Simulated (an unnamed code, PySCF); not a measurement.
The pair A = PH3 (SMILES P) (first 4 atoms), B = CH4S (SMILES CS); geometry from B3LYP-D3(BJ)/def2-TZVP.
(charge 0, multiplicity 1):
```xyz
10

P      0.212    -1.014     1.202
H     -0.992    -0.307     0.956
H      1.007     0.160     1.206
H      0.445    -1.282    -0.171
C     -0.572     0.405     4.560
S      0.521    -0.900     5.209
H     -1.497    -0.014     4.169
H     -0.811     1.052     5.403
H     -0.074     0.998     3.796
H      0.634    -1.591     4.062
```

Rows in 6-31G* carry no dispersion term and start afresh at each structure (6-31G* with six Cartesian d functions). MP2/6-31G* freezes PySCF's default core.

The values were computed with the unnamed code; PySCF for 6-31G* rows. Each number belongs to the level named beside it.

Total energies (hartree), monomers frozen at their geometry in the pair:

| structure | HF/6-31G* | B3LYP/def2-TZVPPD | MP2/6-31G* |
|---|---|---|---|
| AB | -780.1460071 | -781.9308933 | -780.5056520 |
| A in the pair's basis | -342.4476327 | -343.1778625 | -342.5523433 |
| B in the pair's basis | -437.7001201 | -438.7537044 | -437.9531089 |
| A | -342.4474861 | -343.1777765 | -342.5516361 |
| B | -437.6999634 | -438.7536677 | -437.9526253 |

Question: Work out the interaction energy without and with the counterpoise correction, and the superposition error, for each level.

Answer: 
E(AB) − E(A) − E(B), times 627.509 kcal/mol, with the monomers in their own basis and then in the pair's basis:
- HF/6-31G*: 0.91 uncorrected, 1.10 corrected; the monomers gain 0.19 kcal/mol from borrowed functions
- B3LYP/def2-TZVPPD: 0.35 uncorrected, 0.42 corrected; the monomers gain 0.08 kcal/mol from borrowed functions
- MP2/6-31G*: -0.87 uncorrected, -0.13 corrected; the monomers gain 0.75 kcal/mol from borrowed functions
